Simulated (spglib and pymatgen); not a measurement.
```cif
data_Na2Tl6
_chemical_formula_sum 'Na2 Tl6'
_space_group_name_H-M_alt 'I4/mmm'
_space_group_IT_number 139
_space_group_name_Hall '-I 4 2'
_cell_length_a 4.76830
_cell_length_b 4.76830
_cell_length_c 9.88181
_cell_angle_alpha 90.000
_cell_angle_beta 90.000
_cell_angle_gamma 90.000
loop_
_atom_site_label
_atom_site_type_symbol
_atom_site_symmetry_multiplicity
_atom_site_Wyckoff_symbol
_atom_site_fract_x
_atom_site_fract_y
_atom_site_fract_z
_atom_site_occupancy
Na1 Na 2 a 0.00000 0.00000 0.00000 1
Tl1 Tl 4 d 0.00000 0.50000 0.25000 1
Tl2 Tl 2 b 0.00000 0.00000 0.50000 1
```

Q: Compute the powder pattern for neutron radiation (λ = 1.5401 Å).

A: Simulated powder pattern, neutron, λ = 1.5401 Å (kinematic, ideal powder, no thermal factors, coherent scattering alone; the 30 strongest lines at most, above 1 %, up to 2θ = 90°):

```tsv
2θ (°)	I/Imax (%)	hkl
17.93	2.3	(002)
20.66	6.9	(101)
26.40	2.1	(110)
32.10	100	(112)
33.01	2.8	(103)
36.32	20	(004)
37.69	37	(200)
42.03	1.8	(202)
43.36	3.4	(211)
45.46	1.6	(114)
49.89	1.3	(105)
50.96	2.6	(213)
53.34	41	(204)
54.36	20	(220)
62.71	32	(116)
64.18	1.8	(215)
64.54	61	(312)
67.15	29	(224)
71.95	1.6	(321)
73.50	1.5	(314)
77.13	6.0	(008)
77.72	1.4	(323)
80.48	12	(400)
81.72	1.3	(217)
84.20	1.3	(411)
87.64	42	(316)
88.95	1.2	(325)
89.19	21	(208)
89.28	21	(332)
89.77	1.2	(413)
```

Coordinates from mp-1186189 of the Materials Project (computed, not measured). (spglib and pymatgen; tolerance 0.01 Å.)
